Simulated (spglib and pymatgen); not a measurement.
Space group F-43m (No. 216); a = 8.3921 Å, b = 8.3921 Å, c = 8.3921 Å, α = 90.00°, β = 90.00°, γ = 90.00°

```csv
atom,site,symmetry,x,y,z
Cs,4d,-43m,0.7500,0.7500,0.7500
Li,4b,-43m,0.5000,0.5000,0.5000
Mo,4c,-43m,0.2500,0.2500,0.2500
O,16e,.3m,0.3712,0.3712,0.3712
```

The cell is strained by -3 % along [010]; perpendicular directions and fractional coordinates are kept.

Problem. Which space group has the crystal after this change?

Solution. Tetragonal, point group -42m (order 8, from 24), Pearson symbol tI14. (No energy is implied.) Sites in one of the equivalent settings:

Space group I-4m2 (No. 119); a = b = 5.934 Å, c = 8.140 Å, α = β = γ = 90.00°

```
atom  site  symmetry       x       y       z
----  ----  --------  ------  ------  ------
Cs      2d      -4m2  0.5000  0.0000  0.2500
Li      2b      -4m2  0.0000  0.0000  0.5000
Mo      2c      -4m2  0.0000  0.5000  0.2500
O       8i       .m.  0.0000  0.2576  0.3712
```

Coordinates from mp-551629 of the Materials Project (computed, not measured). (spglib and pymatgen; tolerance 0.01 Å.)
